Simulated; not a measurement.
A self-consistent single point of TiO2 (Cmm2, 6 atoms in the cell) with the unnamed code.

Level of theory: PBE, PAW files (plane waves; the unnamed code).

The change in words: lattice scaled by 0.98; basis.ecutrho_ratio: default → 10. Reference geometry:
```yaml
crystal:
  lattice:
    - [4.57623, 0.00000, 0.00000]
    - [0.00000, 4.57623, 0.00000]
    - [0.00000, 0.00000, 2.95112]
  atoms:
    - { symbol: Ti, position: [0.00000, 0.00000, 0.01694] }
    - { symbol: Ti, position: [0.50000, 0.50000, 0.50000] }
    - { symbol: O, position: [0.30500, 0.30500, 0.00000] }
    - { symbol: O, position: [0.80500, 0.19500, 0.50000] }
    - { symbol: O, position: [0.19500, 0.80500, 0.50000] }
    - { symbol: O, position: [0.69500, 0.69500, 0.00000] }
```

Reference input (self-consistent single point, DFT, PBE, plane waves, PAW files): basis.ecutwfc = 420 eV; kpoints.mp_grid.grid = 5 5 7; hamiltonian.xc = pbe; hamiltonian.pseudopotentials = {kind: paw} (the program's default PAW files); scf.occupations.method = fermi_dirac; scf.occupations.width = 0.05 eV. This run's input differs from it in these lines:

Input for the unnamed code:
```diff
@@ -3,5 +3,5 @@
   lattice:
-    - [4.576230, 0.000000, 0.000000]
-    - [0.000000, 4.576230, 0.000000]
-    - [0.000000, 0.000000, 2.951120]
+    - [4.484705, 0.000000, 0.000000]
+    - [0.000000, 4.484705, 0.000000]
+    - [0.000000, 0.000000, 2.892098]
   atoms:
@@ -15,2 +15,3 @@
   ecutwfc: 420.0
+  ecutrho_ratio: 10
 kpoints:
```

Output, abridged:

```
SCF iter   1: F=—  HF=-7277.359667 eV  |F-HF|=—  |Δ(HF+E_count)|=         —  Δρ=7.69e-2  dr2=3.23e0  ethr=3.10e-3  ⟨swp⟩=5.4  Hψ=3668  notcnv=0
all-band conjugate gradients solve this SCF's bands
preconditioner: auto → Resta (q_TF=auto, 2.642 Å⁻¹)
SCF iter   2: F=—  HF=-7276.951322 eV  |F-HF|=—  |Δ(HF+E_count)|=   4.08e-1  Δρ=3.77e-2  dr2=7.85e-1  ethr=3.10e-3  ⟨swp⟩=2.2  Hψ=1905  notcnv=0  defer=46
   [... lines left out ...]
SCF iter   5: F=—  HF=-7276.896631 eV  |F-HF|=—  |Δ(HF+E_count)|=   2.01e-3  Δρ=3.55e-4  dr2=7.66e-5  ethr=5.66e-6  ⟨swp⟩=2.0  Hψ=1501  notcnv=0  defer=46
SCF iter   6: F=—  HF=-7276.896713 eV  |F-HF|=—  |Δ(HF+E_count)|=   8.19e-5  Δρ=8.63e-5  dr2=3.95e-6  ethr=1.60e-7  ⟨swp⟩=2.0  Hψ=1567  notcnv=0  defer=46
SCF iter   7: F=—  HF=-7276.896718 eV  |F-HF|=—  |Δ(HF+E_count)|=   4.72e-6  Δρ=2.45e-5  dr2=3.22e-7  ethr=8.22e-9  ⟨swp⟩=2.1  Hψ=1583  notcnv=0  defer=46
SCF iter   8: F=-7276.896718 eV  HF=-7276.896718 eV  |F-HF|=1.57e-9  |Δ(HF+E_count)|=   2.96e-7  Δρ=5.91e-6  dr2=1.25e-8  ethr=2.08e-10  ⟨swp⟩=8.4  Hψ=4459  notcnv=0
SCF 1 converged in 8 iterations: F = -7276.896718 eV  dr2 = 1.25e-8
Free energy (F): -7276.896718 eV
Internal energy: -7276.896718 eV  (E = F + TS)
E sigma→0 (E₀):  -7276.896718 eV
Fermi energy:    11.129572 eV
--- Forces (eV/Å), atoms counted from 1 ---
  atom   1  Ti    -0.00000000     0.00000000    -0.26638069
  atom   2  Ti    -0.00000000     0.00000000     0.01867504
  atom   3  O     -0.34025817    -0.34025817    -0.02463356
  atom   4  O     -0.37066355     0.37066355     0.14849276
  atom   5  O      0.37066355    -0.37066355     0.14849276
  atom   6  O      0.34025817     0.34025817    -0.02463356
--- Stress (GPa, compression-positive) ---
       24.459461      -0.231197      -0.000000
       -0.231197      24.459461      -0.000000
       -0.000000      -0.000000      28.522667
  P = ⅓ Tr σ = 25.8139 GPa (258.139 kbar)
  The stress holds the Pulay correction. Without it, at fixed plane waves, as pw.x and ABINIT print it: P = 25.3542 GPa
```

The run converged in 8 iterations. Against the reference run the free energy goes up by 62.0 meV/atom, the pressure goes from 7.87 to 25.81 GPa, the largest force goes from 0.187 to 0.545 eV/Å and the gap on the mesh goes from 1.956 to 2.113 eV.

The starting cell has typed, rounded lattice constants, without a prior relaxation at this level. Its lattice was rescaled by up to half a per cent. One atom was moved a little off its site on purpose. For this run, on top of that: lattice scaled by 0.98. The unnamed code's pressure includes its estimate of the finite-basis (Pulay) stress.
